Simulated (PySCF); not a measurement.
Computed IR spectrum (relative IR intensity) of a molecule C₂H₅NO₂Si. Geometry optimised at B3LYP-D3(BJ)/def2-SVP. Other conformers were not sampled. Method: B3LYP-D3(BJ)/def2-SVP (PySCF). Frequencies are harmonic and unscaled.

Lines under 2 % of the strongest are left out, and lines within 2 cm⁻¹ are merged.

| ν (cm⁻¹) | relative intensity |
|---|---|
| 193 | 5.2 |
| 297 | 29 |
| 348 | 52 |
| 515 | 17 |
| 696 | 5.1 |
| 765 | 52 |
| 803 | 24 |
| 851 | 17 |
| 873 | 21 |
| 912 | 51 |
| 942 | 100 |
| 965 | 29 |
| 1074 | 55 |
| 1078 | 54 |
| 1306 | 2.3 |
| 1357 | 4.5 |
| 1464 | 2.7 |
| 2299 | 61 |
| 3023 | 21 |
| 3064 | 9.0 |
| 3117 | 8.9 |
| 3868 | 43 |

### Question
Which molecule gave these data?
A. O=C/C=N/[SiH2]O
B. N#CO[SiH2]CO
C. O[Si@@H]1C=NCO1
D. N[SiH]1OC=CO1

### Answer
C, O[Si@@H]1C=NCO1
